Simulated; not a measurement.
A model phase of As₂Se₃ is trigonal.

Simulated powder pattern, Cu Kα, λ = 1.54184 Å (kinematic, ideal powder, no thermal factors, no anomalous dispersion; the 18 strongest lines at most, above 1 %, up to 2θ = 90°):

| 2θ (°) | I/Imax (%) |
|---|---|
| 8.80 | 35 |
| 17.65 | 15 |
| 30.90 | 100 |
| 36.19 | 33 |
| 40.54 | 17 |
| 42.91 | 6.6 |
| 47.76 | 40 |
| 47.96 | 32 |
| 51.31 | 5.2 |
| 54.82 | 7.7 |
| 57.97 | 16 |
| 61.36 | 6.9 |
| 70.01 | 10 |
| 75.61 | 18 |
| 78.31 | 13 |
| 81.28 | 6.1 |
| 89.04 | 6.8 |
| 89.19 | 11 |

Task: Index the lines and give the lattice centring and cell parameters.

Result: Centring R, a = 3.8087 Å, b = 3.8087 Å, c = 30.1449 Å, α = 90.00°, β = 90.00°, γ = 120.00°. Lines: 8.80° (0003), 17.65° (0006), 30.90° (0 1 -1 5), 36.19° (0 1 -1 8), 40.54° (1 0 -1 10), 42.91° (0 1 -1 11), 47.76° (1 1 -2 0), 47.96° (1 0 -1 13), 51.31° (1 1 -2 6), 54.82° (0 0 0 18), 57.97° (2 0 -2 5), 61.36° (2 0 -2 8), 70.01° (0 2 -2 13), 75.61° (1 1 -2 18), 78.31° (1 2 -3 5), 81.28° (1 2 -3 8), 89.04° (3 0 -3 0), 89.19° (2 1 -3 13). The structure behind the pattern has space group R-3m, hexagonal axes (No. 166); the lines alone need not fix it.

The structure was relaxed: PBE, not spin-polarised, no dispersion term. The cell is a decorated prototype, which may or may not be a known phase. (spglib and pymatgen; tolerance 0.01 Å.)
